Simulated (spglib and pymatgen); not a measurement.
Consider the following.

```cif
data_Cl6KLuRb2
_chemical_formula_sum 'K1 Rb2 Lu1 Cl6'
_space_group_name_H-M_alt 'P 1'
_space_group_IT_number 1
_cell_length_a 7.88374
_cell_length_b 7.88374
_cell_length_c 7.88374
_cell_angle_alpha 60.000
_cell_angle_beta 60.000
_cell_angle_gamma 60.000
loop_
_space_group_symop_operation_xyz
  'x, y, z'
loop_
_atom_site_label
_atom_site_type_symbol
_atom_site_fract_x
_atom_site_fract_y
_atom_site_fract_z
_atom_site_occupancy
K1 K 0.50000 0.50000 0.50000 1
Rb1 Rb 0.75000 0.75000 0.75000 1
Rb2 Rb 0.25000 0.25000 0.25000 1
Lu1 Lu 0.00000 0.00000 0.00000 1
Cl1 Cl 0.76872 0.23128 0.23128 1
Cl2 Cl 0.23128 0.76872 0.76872 1
Cl3 Cl 0.23128 0.76872 0.23128 1
Cl4 Cl 0.76872 0.23128 0.76872 1
Cl5 Cl 0.23128 0.23128 0.76872 1
Cl6 Cl 0.76872 0.76872 0.23128 1
```

Problem. What is the symmetry of this crystal? Give space group, standard cell and sites.

Solution. Cubic, point group m-3m, Pearson symbol cF40; the primitive cell holds 10 atoms. Sites, in one of the equivalent choices of origin:

Space group Fm-3m (No. 225); a = 11.1493 Å, b = 11.1493 Å, c = 11.1493 Å, α = 90.00°, β = 90.00°, γ = 90.00°

```json
[
 {"atom": "K", "site": "4b", "symmetry": "m-3m", "x": "0.5000", "y": "0.5000", "z": "0.5000"},
 {"atom": "Rb", "site": "8c", "symmetry": "-43m", "x": "0.2500", "y": "0.2500", "z": "0.2500"},
 {"atom": "Lu", "site": "4a", "symmetry": "m-3m", "x": "0.0000", "y": "0.0000", "z": "0.0000"},
 {"atom": "Cl", "site": "24e", "symmetry": "4m.m", "x": "0.0000", "y": "0.0000", "z": "0.2313"}
]
```

The structure is the DFT-relaxed one (GGA, GGA+U or r2SCAN) of Materials Project entry mp-1114035. Analysis: spglib and pymatgen, 0.01 Å.
